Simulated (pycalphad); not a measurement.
Computed with pycalphad from the COST 507 light-alloy database (1999), at 1 atm. The data set is of 1999 and partly superseded. Diffusion is slow at the low end, where real alloys seldom reach equilibrium.

Al-2.83Li-1.86Cu (at.%): equilibrium cooling sequence

```
T (°C)                 phases above                 phases below
------  ---------------------------  ---------------------------
649.4                        liquid                 fcc + liquid
547.7                  fcc + liquid                          fcc
514.6                           fcc              ALCULI_TB + fcc
407.8               ALCULI_TB + fcc  ALCULI_T1 + ALCULI_TB + fcc
299.3   ALCULI_T1 + ALCULI_TB + fcc              ALCULI_T1 + fcc
206.8               ALCULI_T1 + fcc  ALCULI_T1 + ALCULI_T2 + fcc
```

Changes were sought between steps of 20 K, so a narrower field can be missed.

Database names, with the compositions (at.%) that they take in these runs: ALCULI_TB: Al 60 Cu 32 Li 8; ALCULI_T1: Al 50 Li 25 Cu 25; ALCULI_T2: Al 57 Li 32 Cu 11.
